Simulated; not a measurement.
Potential energy curve for AlH, singlet.

CASSCF(4,5)/cc-pVTZ; RCCSD = CCSD on RHF/cc-pVTZ, frozen core.

The active space was taken from AVAS on the full valence shells. The lowest solution found at each distance is kept, so the active orbitals can change their character along the curve. Natural occupation numbers of the active orbitals and the T1 diagnostic of RCCSD:

| R / Å | occupations | T1 |
|---|---|---|
| 1.24 | 1.99 1.85 0.08 0.08 0.01 | 0.013 |
| 1.36 | 1.99 1.85 0.07 0.07 0.01 | 0.013 |
| 1.41 | 1.99 1.85 0.07 0.07 0.01 | 0.013 |
| 1.51 | 1.98 1.86 0.07 0.07 0.02 | 0.013 |
| 1.57 | 1.98 1.86 0.07 0.07 0.02 | 0.013 |
| 1.59 | 1.98 1.86 0.07 0.07 0.02 | 0.013 |
| 1.66 | 1.98 1.86 0.07 0.07 0.02 | 0.013 |
| 1.68 | 1.98 1.86 0.07 0.07 0.02 | 0.013 |
| 1.79 | 1.97 1.87 0.07 0.07 0.03 | 0.014 |
| 1.84 | 1.97 1.87 0.06 0.06 0.03 | 0.014 |
| 1.93 | 1.97 1.87 0.06 0.06 0.04 | 0.015 |
| 2.07 | 1.96 1.87 0.06 0.06 0.05 | 0.017 |
| 2.23 | 1.94 1.87 0.06 0.06 0.06 | 0.021 |
| 2.47 | 1.92 1.87 0.09 0.06 0.06 | 0.030 |
| 2.70 | 1.91 1.85 0.13 0.05 0.05 | 0.042 |
| 2.96 | 1.91 1.80 0.19 0.05 0.05 | 0.061 |
| 3.32 | 1.91 1.70 0.29 0.05 0.05 | 0.096 |
| 3.72 | 1.91 1.55 0.45 0.05 0.05 | 0.148 |
| 4.11 | 1.91 1.39 0.60 0.05 0.05 | — |

A dash means that the run gave no value there, or that the column was ended at a point which the program doubted or which failed a test of continuity chosen for this set; such a test can also cut sound points.

The natural occupations jump between 4.11 and 4.44 Å in the active space behind CASSCF(4,5). The T1 diagnostic of CCSD on the restricted reference of RCCSD exceeds 0.045 at 2.96 to 6.59 Å.
